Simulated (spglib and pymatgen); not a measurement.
# Rb$_{3}$H(SeO$_{4}$)$_{2}$: one structure

Here is the system:

```
CELL_PARAMETERS angstrom
      7.93196    -3.11001     0.00000
      7.93196     3.11001     0.00000
     -2.33054     0.00000    10.47942
ATOMIC_POSITIONS crystal
  Rb 0.75670 0.24630 0.75020
  Rb 0.24630 0.75670 0.25020
  Rb 0.92630 0.46030 0.15190
  Rb 0.46030 0.92630 0.65190
  Rb 0.07230 0.53870 0.84780
  Rb 0.53870 0.07230 0.34780
  H  0.02390 0.97550 0.50790
  H  0.97550 0.02390 0.00790
  Se 0.34020 0.89040 0.96330
  Se 0.89040 0.34020 0.46330
  Se 0.65780 0.10700 0.03580
  Se 0.10700 0.65780 0.53580
  O  0.17470 0.14090 0.90000
  O  0.14090 0.17470 0.40000
  O  0.82920 0.85800 0.10030
  O  0.85800 0.82920 0.60030
  O  0.17780 0.83660 0.94460
  O  0.83660 0.17780 0.44460
  O  0.81860 0.16980 0.05750
  O  0.16980 0.81860 0.55750
  O  0.58230 0.67390 0.88900
  O  0.67390 0.58230 0.38900
  O  0.42160 0.32680 0.11130
  O  0.32680 0.42160 0.61130
  O  0.39800 0.91240 0.12020
  O  0.91240 0.39800 0.62020
  O  0.60470 0.08750 0.87910
  O  0.08750 0.60470 0.37910
```

Question: Reduce this cell to its standard setting and name the space group.

Answer: Monoclinic, point group m, Pearson symbol mS56; the primitive cell holds 28 atoms. Sites, in one of the equivalent choices of origin:

Space group Cc (No. 9); a = 15.864 Å, b = 6.220 Å, c = 10.735 Å, α = 90.00°, β = 102.54°, γ = 90.00°

| atom | site | symmetry | x | y | z |
|---|---|---|---|---|---|
| Rb | 4a | 1 | 0.4985 | 0.7448 | 0.2498 |
| Rb | 4a | 1 | 0.3067 | 0.2330 | 0.3481 |
| Rb | 4a | 1 | 0.1945 | 0.7332 | 0.1522 |
| H | 4a | 1 | 0.0003 | 0.0242 | 0.9921 |
| Se | 4a | 1 | 0.3847 | 0.2751 | 0.0367 |
| Se | 4a | 1 | 0.1176 | 0.2246 | 0.9642 |
| O | 4a | 1 | 0.3422 | 0.4831 | 0.1000 |
| O | 4a | 1 | 0.1564 | 0.0144 | 0.8997 |
| O | 4a | 1 | 0.4928 | 0.3294 | 0.0554 |
| O | 4a | 1 | 0.0058 | 0.1756 | 0.9425 |
| O | 4a | 1 | 0.3719 | 0.0458 | 0.1110 |
| O | 4a | 1 | 0.1258 | 0.5474 | 0.3887 |
| O | 4a | 1 | 0.3448 | 0.7428 | 0.3798 |
| O | 4a | 1 | 0.1539 | 0.2414 | 0.1209 |

Structure: Materials Project mp-1219652, relaxed with DFT. Worked out with spglib and pymatgen to 0.01 Å.
